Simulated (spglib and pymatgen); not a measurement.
Space group Pbam (No. 55); a = 5.6476 Å, b = 11.2432 Å, c = 4.2058 Å, α = 90.00°, β = 90.00°, γ = 90.00°

```
atom  site  symmetry       x       y       z
----  ----  --------  ------  ------  ------
Pr      4h       ..m  0.1889  0.3632  0.5000
Ni      2a     ..2/m  0.0000  0.0000  0.0000
B       4g       ..m  0.3732  0.0416  0.0000
B       4g       ..m  0.3411  0.1977  0.0000
B       4g       ..m  0.0324  0.1868  0.0000
B       8i         1  0.2000  0.1138  0.2997
```

### Question
Generate every atomic position in the conventional cell.

### Answer
26 atoms, in fractional coordinates:

| atom | x | y | z |
|---|---|---|---|
| Pr | 0.1889 | 0.3632 | 0.5000 |
| Pr | 0.3111 | 0.8632 | 0.5000 |
| Pr | 0.6889 | 0.1368 | 0.5000 |
| Pr | 0.8111 | 0.6368 | 0.5000 |
| Ni | 0.0000 | 0.0000 | 0.0000 |
| Ni | 0.5000 | 0.5000 | 0.0000 |
| B | 0.1268 | 0.5417 | 0.0000 |
| B | 0.3732 | 0.0417 | 0.0000 |
| B | 0.6268 | 0.9583 | 0.0000 |
| B | 0.8732 | 0.4583 | 0.0000 |
| B | 0.1589 | 0.6977 | 0.0000 |
| B | 0.3411 | 0.1977 | 0.0000 |
| B | 0.6589 | 0.8023 | 0.0000 |
| B | 0.8411 | 0.3023 | 0.0000 |
| B | 0.0324 | 0.1868 | 0.0000 |
| B | 0.4676 | 0.6868 | 0.0000 |
| B | 0.5324 | 0.3132 | 0.0000 |
| B | 0.9676 | 0.8132 | 0.0000 |
| B | 0.2000 | 0.1138 | 0.2997 |
| B | 0.2000 | 0.1138 | 0.7003 |
| B | 0.3000 | 0.6138 | 0.2997 |
| B | 0.3000 | 0.6138 | 0.7003 |
| B | 0.7000 | 0.3862 | 0.2997 |
| B | 0.7000 | 0.3862 | 0.7003 |
| B | 0.8000 | 0.8862 | 0.2997 |
| B | 0.8000 | 0.8862 | 0.7003 |

Coordinates from mp-1209651 of the Materials Project (computed, not measured). By spglib and pymatgen, symprec 0.01 Å.
